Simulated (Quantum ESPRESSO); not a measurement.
Worked example: self-consistent single point of Li4NCl (R-3m, 6 atoms in the cell) in Quantum ESPRESSO.

Level of theory: BLYP, GBRV 1.5 ultrasoft (PBE) pseudopotentials (plane waves; Quantum ESPRESSO).

```yaml
crystal:
  lattice:
    - [1.81644, 1.04872, 6.54652]
    - [-1.81644, 1.04872, 6.54652]
    - [0.00000, -2.09744, 6.54652]
  atoms:
    - { symbol: Li, position: [0.90252, 0.90252, 0.90252] }
    - { symbol: Li, position: [0.09748, 0.09748, 0.09748] }
    - { symbol: Li, position: [0.65554, 0.65554, 0.65554] }
    - { symbol: Li, position: [0.34446, 0.34446, 0.34446] }
    - { symbol: N, position: [0.00000, 0.00000, 0.00000] }
    - { symbol: Cl, position: [0.50000, 0.50000, 0.50000] }
```

Reference input (self-consistent single point, DFT, PBEsol, plane waves, GBRV 1.5 ultrasoft (PBESOL) pseudopotentials): ecutwfc = 40 Ry; ecutrho = 200 Ry; occupations = fixed; K_POINTS = automatic 7 7 7 0 0 0; nbnd = 14; conv_thr = 1e-09 Ry. This run's input differs from it in these lines:

```diff
@@ -16,2 +16,3 @@
    nbnd = 14
+   input_dft = 'blyp'
 /
@@ -21,5 +22,5 @@
 ATOMIC_SPECIES
-Li     6.9400  li_pbesol_v1.4.uspp.F.UPF
-N     14.0070  n_pbesol_v1.2.uspp.F.UPF
-Cl    35.4500  cl_pbesol_v1.4.uspp.F.UPF
+Li     6.9400  li_pbe_v1.4.uspp.F.UPF
+N     14.0070  n_pbe_v1.2.uspp.F.UPF
+Cl    35.4500  cl_pbe_v1.4.uspp.F.UPF
 ATOMIC_POSITIONS {alat}
```

Log, with long lists cut:

```
     Self-consistent Calculation

     iteration #  1     ecut=    40.00 Ry     beta= 0.70

     negative rho (up, down):  1.454E-02 0.000E+00

     total energy              =    -111.02748961 Ry
     estimated scf accuracy    <       1.23293038 Ry

     iteration #  2     ecut=    40.00 Ry     beta= 0.70

     negative rho (up, down):  1.501E-02 0.000E+00

     total energy              =    -110.75312346 Ry
     estimated scf accuracy    <       4.15284784 Ry

     iteration #  3     ecut=    40.00 Ry     beta= 0.70

     negative rho (up, down):  1.529E-02 0.000E+00

     total energy              =    -111.62504968 Ry
     estimated scf accuracy    <       0.10325483 Ry

   [... 7 blocks of this kind left out ...]

     iteration # 11     ecut=    40.00 Ry     beta= 0.70

     negative rho (up, down):  1.492E-02 0.000E+00

     total energy              =    -111.62698252 Ry
     estimated scf accuracy    <          2.2E-09 Ry

     iteration # 12     ecut=    40.00 Ry     beta= 0.70

     negative rho (up, down):  1.492E-02 0.000E+00
     End of self-consistent calculation

     highest occupied, lowest unoccupied level (ev):     4.4211    6.5669

!    total energy              =    -111.62698252 Ry
     estimated scf accuracy    <          5.5E-10 Ry

     convergence has been achieved in  12 iterations

     negative rho (up, down):  1.492E-02 0.000E+00

     Forces acting on atoms (cartesian axes, Ry/au):

     atom    1 type  1   force =     0.00000000    0.00000000    0.00564929
     atom    2 type  1   force =     0.00000000    0.00000000   -0.00564929
     atom    3 type  1   force =    -0.00000000    0.00000000    0.00065392
     atom    4 type  1   force =     0.00000000    0.00000000   -0.00065392
     atom    5 type  2   force =     0.00000000    0.00000000    0.00000000
     atom    6 type  3   force =     0.00000000    0.00000000    0.00000000

     Total force =     0.008043     Total SCF correction =     0.000007

     negative rho (up, down):  1.492E-02 0.000E+00
          total   stress  (Ry/bohr**3)                   (kbar)     P=       17.91
   0.00012792   0.00000000  -0.00000000           18.82        0.00       -0.00
  -0.00000000   0.00012792  -0.00000000           -0.00       18.82       -0.00
   0.00000000  -0.00000000   0.00010933            0.00       -0.00       16.08

   JOB DONE.
```

The run converged in 12 iterations. Against the reference run the pressure goes from -0.60 to 1.79 GPa, the largest force goes from 0.084 to 0.145 eV/Å and the gap on the mesh goes from 1.888 to 2.146 eV. The full log also holds: “c_bands:  1 eigenvalues not converged”.

The starting cell comes from a database of computed structures (which also holds hypothetical and non-ambient phases and stackings), without a prior relaxation at this level. Its lattice was rescaled by a random factor within 2.5 % of one.

Cost on one core of a shared machine: roughly 70 s.
